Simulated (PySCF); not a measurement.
Gas-phase reaction: SnCl2 + H2 = SnH2Cl2

Energies from PySCF, thermal terms from the rigid-rotor harmonic-oscillator model, ideal gas at 1 bar. † marks an energy on the PBE0/def2-TZVP geometry and frequencies; other levels use their own. MP2 and CCSD(T) freeze the core. All species are closed-shell singlets. Sn: scalar-relativistic def2 core potential, no spin-orbit coupling. SnH2Cl2: computed as isolated molecules; such fragments, hydroxides, amides, oligomers or adducts are transient or little studied in the gas. MP2 isn't extrapolated to the basis-set limit. CCSD(T) isn't extrapolated to the basis-set limit.

```json
[
 {"level": "BLYP/def2-TZVP†", "ΔH°(298 K), kJ": "77"},
 {"level": "CCSD(T)/def2-TZVPP†", "ΔH°(298 K), kJ": "___"},
 {"level": "MP2/def2-SVP†", "ΔH°(298 K), kJ": "6"},
 {"level": "MP2/def2-TZVPP†", "ΔH°(298 K), kJ": "32"},
 {"level": "PBE/def2-SVP", "ΔH°(298 K), kJ": "___"},
 {"level": "PBE/def2-TZVP†", "ΔH°(298 K), kJ": "___"},
 {"level": "PBE0/def2-TZVP", "ΔH°(298 K), kJ": "___"},
 {"level": "r2SCAN/def2-TZVP†", "ΔH°(298 K), kJ": "32"},
 {"level": "ωB97X-V/def2-TZVP†", "ΔH°(298 K), kJ": "13"}
]
```

### Question
Fill in the missing entries.

### Answer

- CCSD(T)/def2-TZVPP†, ΔH°(298 K), kJ: 19
- PBE/def2-SVP, ΔH°(298 K), kJ: 42
- PBE/def2-TZVP†, ΔH°(298 K), kJ: 49
- PBE0/def2-TZVP, ΔH°(298 K), kJ: 27
